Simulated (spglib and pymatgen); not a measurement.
## TbNd$_{3}$ in P6₃/mmc

Space group P6₃/mmc (No. 194); a = b = 7.4551 Å, c = 5.8364 Å, α = β = 90.00°, γ = 120.00°

| atom | site | symmetry | x | y | z |
|---|---|---|---|---|---|
| Tb | 2d | -6m2 | 0.6667 | 0.3333 | 0.2500 |
| Nd | 6h | mm2 | 0.1673 | 0.3345 | 0.2500 |

Problem. Decompose the zone-centre vibrations into irreducible representations and say which are IR or Raman active.

Solution. Point group 6/mmm, 8 atoms in the primitive cell, 24 modes. Γ = A1g + A2g + 2B1g + E1g + 3E2g + 2A2u + B1u + B2u + 3E1u + E2u. Acoustic: A2u + E1u. IR active: A2u + 2E1u. Raman active: A1g + E1g + 3E2g. Silent: A2g + 2B1g + B1u + B2u + E2u. (Labels as in phonopy's character tables, standard setting.)

Structure: Materials Project mp-1187358, relaxed with DFT. By spglib and pymatgen, symprec 0.01 Å.
